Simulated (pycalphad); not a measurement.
Source of the numbers: pycalphad with the COST 507 light-alloy database (1999); pressure 1 atm. The database dates from 1999; later assessments differ in places, in temperatures and in the compounds included.

Molar enthalpy of Al-50.5Cu (at.%) in equilibrium (SER reference):

| T (°C) | H (kJ/mol) | phases |
|---|---|---|
| 1777 | 47.57 | liquid |
| 1702 | 45.20 | liquid |
| 1627 | 42.83 | liquid |
| 1552 | 40.46 | liquid |
| 1477 | 38.09 | liquid |
| 1402 | 35.72 | liquid |
| 1327 | 33.35 | liquid |
| 1252 | 30.98 | liquid |
| 1177 | 28.61 | liquid |
| 1102 | 26.24 | liquid |
| 1027 | 23.88 | liquid |
| 952 | 21.55 | liquid |
| 877 | 19.23 | liquid |
| 802 | 12.58 | liquid + ALCU_EPSILON |
| 727 | 6.53 | ALCU_EPSILON + liquid |
| 652 | 2.37 | ALCU_EPSILON + liquid |
| 577 | -5.17 | ALCU_ETA + ALCU_THETA |
| 502 | -7.38 | ALCU_ETA |
| 427 | -9.58 | ALCU_ETA + ALCU_ZETA |
| 352 | -11.75 | ALCU_ETA + ALCU_ZETA |
| 277 | -13.83 | ALCU_ETA + ALCU_ZETA |

Cooling from 877 °C to 577 °C, across the freezing range, releases 24.4 kJ/mol, or 537 J/g. The slope is 31 J/(mol K) in the liquid and 29 J/(mol K) just below the solidus, where it includes any heat of precipitation. Liquidus 838 °C, solidus 596 °C. Changes were sought between steps of 75 K, so a narrower field can be missed.

Database names, with the compositions (at.%) that they take in these runs: ALCU_EPSILON: Cu 54-57 Al 43-46; ALCU_ETA: Cu 50 Al 49; ALCU_THETA: Al 67 Cu 33; ALCU_ZETA: Cu 55 Al 45.
